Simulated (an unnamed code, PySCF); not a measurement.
disilene anion (H4Si2), SMILES [SiH2]=[SiH2] (connectivity only; charge and spin as stated), charge -1, multiplicity 2. Atoms are numbered in the order given.

```xyz
6

Si    -1.1538     0.1362     0.0000
Si     1.1538    -0.1362     0.0000
H     -1.6665    -0.7040    -1.1610
H     -1.6665    -0.7040     1.1610
H      1.6665     0.7040     1.1610
H      1.6665     0.7040    -1.1610
```
Charge -1, spin multiplicity 2.

Geometry optimised at PBE0-D3(BJ)/def2-TZVPD. The spin state was assumed, not searched.

Two levels are set side by side: PBE-D3(BJ)/def2-TZVPD (unnamed code) and PBE0-D3(BJ)/def2-TZVPD (unnamed code). Each level has its own optimised geometry; the coordinates shown are those of the second. Frequencies come from the Hessian of PySCF at each geometry. Differences are taken from unrounded values.

| quantity | PBE0-D3(BJ) |
|---|---|
| mean bond length (Å) | 1.682 |
| bond Si1–Si2 (Å) | 2.324 |
| bond Si1–H3 (Å) | 1.522 |
| bond Si1–H4 (Å) | 1.522 |
| bond Si2–H5 (Å) | 1.522 |
| bond Si2–H6 (Å) | 1.522 |
| highest harmonic wavenumber (cm⁻¹) | 2030 |
| mean harmonic wavenumber (cm⁻¹) | 1053 |
| zero-point energy (kcal/mol) | 18.06 |

Question: What does PBE-D3(BJ) give, and how far is it from PBE0-D3(BJ)? (The exact figures need the calculation; the answer reports its results.)

Answer: 
```csv
quantity,PBE-D3(BJ),PBE-D3(BJ) minus PBE0-D3(BJ)
mean bond length (Å),1.694,0.012
bond Si1–Si2 (Å),2.337,0.014
bond Si1–H3 (Å),1.534,0.012
bond Si1–H4 (Å),1.534,0.012
bond Si2–H5 (Å),1.534,0.012
bond Si2–H6 (Å),1.534,0.012
highest harmonic wavenumber (cm⁻¹),1961,-68
mean harmonic wavenumber (cm⁻¹),1017,-35
zero-point energy (kcal/mol),17.45,-0.61
```

Exact exchange shortens and stiffens bonds; PBE has none. Differences between two approximate levels are no errors against the true value.
